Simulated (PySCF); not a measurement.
Precursor series Sc N(CH3)2-Br. Gas-phase values, no solvent. One relaxed conformer stands for each flexible species; it need not be the lowest.

The numbers are results of PBE-D3(BJ)/def2-TZVP // PBE-D3(BJ)/def2-SVP (PySCF), not measurements. All candidates: neutral, multiplicity 1. 

The LUMO is -2.49 eV and the HOMO is -5.10 eV. The HOMO–LUMO gap is 2.61 eV.

Problem. Say which member has these values.
(A) [Sc(Br)3]
(B) [Sc(N(CH3)2)(Br)2]
(C) [Sc(N(CH3)2)2(Br)]

Solution. C, [Sc(N(CH3)2)2(Br)]. The others give [Sc(Br)3]: -4.23 eV, -7.33 eV, 3.10 eV; [Sc(N(CH3)2)(Br)2]: -3.28 eV, -5.85 eV, 2.56 eV
